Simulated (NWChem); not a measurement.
System: CH5NSi2; SMILES [SiH2]1N=C[SiH2]1

```xyz
9

C      1.3509    -0.3952     0.0000
N      1.2034     0.8827     0.0000
Si    -0.5922     1.0862     0.0000
Si    -0.3789    -1.2484     0.0000
H      2.3699    -0.8317     0.0000
H     -1.0844     1.8044     1.2134
H     -1.0844     1.8044    -1.2134
H     -0.7037    -2.0651     1.2124
H     -0.7037    -2.0651    -1.2124
```
Atoms are numbered in this order, from 1.

Results from NWChem. The geometry was optimised at PBE0/def2-SVP. Level: B3LYP/def2-SVP with SMD (1 M gas to 1 M solution), gas-phase geometry. Reactions with the solvent are ignored.

```csv
solvent,dielectric constant,solvation free energy (kcal/mol),cavity-dispersion-structure term (kcal/mol),dipole in solution (D)
water,78.4,0.5,3.6,2.39
toluene,2.37,-1.3,0.4,2.07
ethylene glycol,40.2,0.3,3.3,2.38
"N,N-dimethylformamide",37.2,-1.5,1.6,2.38
1-propanol,20.5,-1.8,1.2,2.36
```
